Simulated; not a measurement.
Conformers named by SMILES, on B3LYP-D3(BJ)/def2-TZVP minima from an xTB conformer search, which can miss the lowest; no zero-point energy; PBE, r2SCAN and the hybrid carry no dispersion term.

Differences count from MP2/CBS(cc-pV(T+d)Z, cc-pV(Q+d)Z) + ΔCCSD(T)/cc-pV(D+d)Z; MP2/CBS(cc-pV(T+d)Z, cc-pV(Q+d)Z) + ΔCCSD(T)/cc-pV(T+d)Z; MP2/CBS(cc-pVTZ, cc-pVQZ) + ΔCCSD(T)/cc-pVTZ, levels with limits of their own (frozen cores; CBS by X⁻³).

Codes: unnamed code, PySCF.

How rows were picked: at random from our runs on main-group systems up to Kr with small T1, no raised doubt and a triple-zeta or limit CCSD(T) value.

The energy of the highest conformer run above the lowest (kcal/mol):

| system | comparison level |
|---|---|
| C[O][GaH][F] | 1.47 |
| CO[Si]O | 2.02 |
| C[O][Ge][NH2] | 0.41 |
| C[NH][AlH][OH] | 0.49 |
| CC[Se]F | 0.84 |
| CO[Si]C | 1.41 |
| C=C[SiH2]F | 0.34 |
| C[O][Ge][CH3] | 1.34 |
| CO[Si]N | 0.77 |
| CNBCl | 0.21 |

How does PBE/def2-TZVPP fare on these: sign and size of its difference for each, and how do r2SCAN/def2-TZVPP, PBE0/def2-TZVPP, wB97M-V/def2-TZVPP, B3LYP/6-31G*, B3LYP/LANL2DZ compare on average?

PBE less the value above: C[O][Ge][NH2] 0.45; CO[Si]O -0.35; CNBCl -0.28; CO[Si]N 0.25; C[O][Ge][CH3] 0.20; C[O][GaH][F] 0.14; CC[Se]F 0.10; C=C[SiH2]F -0.09; CO[Si]C 0.07; C[NH][AlH][OH] 0.01 kcal/mol. PBE lies above in 7 of 10; its largest difference is 0.45 kcal/mol (C[O][Ge][NH2]), its smallest 0.01 kcal/mol (C[NH][AlH][OH]). Over these rows, PBE/def2-TZVPP: mean signed 0.049, mean absolute 0.194, median absolute 0.167; r2SCAN/def2-TZVPP: mean signed 0.092, mean absolute 0.201, median absolute 0.190; PBE0/def2-TZVPP: mean signed 0.073, mean absolute 0.197, median absolute 0.187; wB97M-V/def2-TZVPP: mean signed -0.031, mean absolute 0.137, median absolute 0.104; B3LYP/6-31G*: mean signed 0.125, mean absolute 0.317, median absolute 0.296; B3LYP/LANL2DZ: mean signed -0.225, mean absolute 0.439, median absolute 0.334 kcal/mol.

Row by row, each level less the value above:

| system | r2SCAN/def2-TZVPP | PBE0/def2-TZVPP | wB97M-V/def2-TZVPP | B3LYP/6-31G* | B3LYP/LANL2DZ |
|---|---|---|---|---|---|
| C[O][Ge][NH2] | 0.43 | 0.51 | 0.07 | 0.71 | -0.33 |
| CO[Si]O | 0.00 | -0.22 | -0.37 | -0.32 | 0.24 |
| CNBCl | -0.19 | -0.30 | -0.16 | -0.48 | -0.22 |
| CO[Si]N | 0.22 | 0.35 | -0.02 | 0.44 | 0.34 |
| C[O][Ge][CH3] | 0.26 | 0.25 | -0.05 | 0.42 | -1.74 |
| C[O][GaH][F] | 0.19 | 0.05 | 0.30 | 0.09 | 0.47 |
| CC[Se]F | 0.13 | 0.00 | 0.14 | 0.02 | -0.04 |
| C=C[SiH2]F | -0.35 | -0.10 | -0.05 | 0.27 | -0.36 |
| CO[Si]C | 0.08 | 0.15 | -0.18 | 0.26 | -0.63 |
| C[NH][AlH][OH] | 0.14 | 0.03 | 0.02 | -0.15 | 0.02 |
